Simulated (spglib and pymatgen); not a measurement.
# Tl2Pd9Pb structure problem

The cell below is in an arbitrary setting: basis, origin, orientation and order of atoms are not standard.

```yaml
crystal:
  lattice:
    - [23.77470, 2.41355, -4.03010]
    - [-11.53541, 3.38959, 2.56546]
    - [0.04952, -5.76477, 1.11823]
  atoms:
    - { symbol: Pb, position: [0.18316, 0.55652, 0.39784] }
    - { symbol: Pd, position: [0.18316, 0.88872, 0.06394] }
    - { symbol: Pd, position: [0.68316, 0.72032, 0.97974] }
    - { symbol: Pd, position: [0.18316, 0.55032, 0.89474] }
    - { symbol: Pd, position: [0.68316, 0.38732, 0.31324] }
    - { symbol: Pd, position: [0.68316, 0.05652, 0.64784] }
    - { symbol: Pd, position: [0.68316, 0.72032, 0.47974] }
    - { symbol: Pd, position: [0.18316, 0.22332, 0.23124] }
    - { symbol: Pd, position: [0.68316, 0.38732, 0.81324] }
    - { symbol: Pd, position: [0.68316, 0.05652, 0.14784] }
    - { symbol: Tl, position: [0.18316, 0.89012, 0.56464] }
    - { symbol: Tl, position: [0.18316, 0.22032, 0.72974] }
```

Question: Reduce this cell to its standard setting and name the space group.

Answer: Tetragonal, point group 4mm, Pearson symbol tI24; the primitive cell holds 12 atoms. Sites, in one of the equivalent choices of origin:

Space group I4mm (No. 107); a = 4.152 Å, b = 4.152 Å, c = 23.876 Å, α = 90.00°, β = 90.00°, γ = 90.00°

```csv
atom,site,symmetry,x,y,z
Tl,2a,4mm,0.0000,0.0000,0.1661
Tl,2a,4mm,0.0000,0.0000,0.0010
Pd,4b,2mm.,0.0000,0.5000,0.4161
Pd,4b,2mm.,0.0000,0.5000,0.0842
Pd,2a,4mm,0.0000,0.0000,0.5003
Pd,4b,2mm.,0.0000,0.5000,0.2496
Pd,2a,4mm,0.0000,0.0000,0.3311
Pd,2a,4mm,0.0000,0.0000,0.6676
Pb,2a,4mm,0.0000,0.0000,0.8342
```

Coordinates from mp-1216602 of the Materials Project (computed, not measured). Analysis: spglib and pymatgen, 0.01 Å.
